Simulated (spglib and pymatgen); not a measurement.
**Hf2Cr3Si structure problem**

```cif
data_Cr6Hf4Si2
_chemical_formula_sum 'Hf4 Cr6 Si2'
_space_group_name_H-M_alt 'P63/mmc'
_space_group_IT_number 194
_space_group_name_Hall '-P 6c 2c'
_cell_length_a 4.99101
_cell_length_b 4.99101
_cell_length_c 8.26910
_cell_angle_alpha 90.000
_cell_angle_beta 90.000
_cell_angle_gamma 120.000
loop_
_atom_site_label
_atom_site_type_symbol
_atom_site_symmetry_multiplicity
_atom_site_Wyckoff_symbol
_atom_site_fract_x
_atom_site_fract_y
_atom_site_fract_z
_atom_site_occupancy
Hf1 Hf 4 f 0.33333 0.66667 0.06339 1
Cr1 Cr 6 h 0.34499 0.17250 0.25000 1
Si1 Si 2 a 0.00000 0.00000 0.00000 1
```

Q: List the strongest reflections for Co Kα radiation (λ = 1.79026 Å).

A: Simulated powder pattern, Co Kα, λ = 1.79026 Å (kinematic, ideal powder, no thermal factors, no anomalous dispersion; the 30 strongest lines at most, above 1 %, up to 2θ = 90°):

```json
[
 {"2θ (°)": "23.90", "I/Imax (%)": "35", "hkl": "(1 0 -1 0)"},
 {"2θ (°)": "25.01", "I/Imax (%)": "8.1", "hkl": "(0002)"},
 {"2θ (°)": "27.03", "I/Imax (%)": "15", "hkl": "(1 0 -1 1)"},
 {"2θ (°)": "34.87", "I/Imax (%)": "24", "hkl": "(1 0 -1 2)"},
 {"2θ (°)": "42.04", "I/Imax (%)": "59", "hkl": "(1 1 -2 0)"},
 {"2θ (°)": "45.31", "I/Imax (%)": "100", "hkl": "(1 0 -1 3)"},
 {"2θ (°)": "48.94", "I/Imax (%)": "19", "hkl": "(2 0 -2 0)"},
 {"2θ (°)": "49.54", "I/Imax (%)": "74", "hkl": "(1 1 -2 2)"},
 {"2θ (°)": "50.69", "I/Imax (%)": "42", "hkl": "(2 0 -2 1)"},
 {"2θ (°)": "51.32", "I/Imax (%)": "3.2", "hkl": "(0004)"},
 {"2θ (°)": "57.37", "I/Imax (%)": "1.1", "hkl": "(1 0 -1 4)"},
 {"2θ (°)": "63.51", "I/Imax (%)": "8.6", "hkl": "(2 0 -2 3)"},
 {"2θ (°)": "66.45", "I/Imax (%)": "3.9", "hkl": "(2 1 -3 0)"},
 {"2θ (°)": "67.91", "I/Imax (%)": "4.1", "hkl": "(2 1 -3 1)"},
 {"2θ (°)": "70.83", "I/Imax (%)": "14", "hkl": "(1 0 -1 5)"},
 {"2θ (°)": "72.19", "I/Imax (%)": "8.6", "hkl": "(2 1 -3 2)"},
 {"2θ (°)": "76.82", "I/Imax (%)": "11", "hkl": "(3 0 -3 0)"},
 {"2θ (°)": "79.13", "I/Imax (%)": "39", "hkl": "(2 1 -3 3)"},
 {"2θ (°)": "81.01", "I/Imax (%)": "4.2", "hkl": "(0006)"},
 {"2θ (°)": "82.28", "I/Imax (%)": "18", "hkl": "(3 0 -3 2)"},
 {"2θ (°)": "85.93", "I/Imax (%)": "26", "hkl": "(2 0 -2 5)"},
 {"2θ (°)": "85.96", "I/Imax (%)": "3.1", "hkl": "(1 0 -1 6)"},
 {"2θ (°)": "88.59", "I/Imax (%)": "1.3", "hkl": "(2 1 -3 4)"}
]
```

Coordinates from mp-1223823 of the Materials Project (computed, not measured). (spglib and pymatgen; tolerance 0.01 Å.)
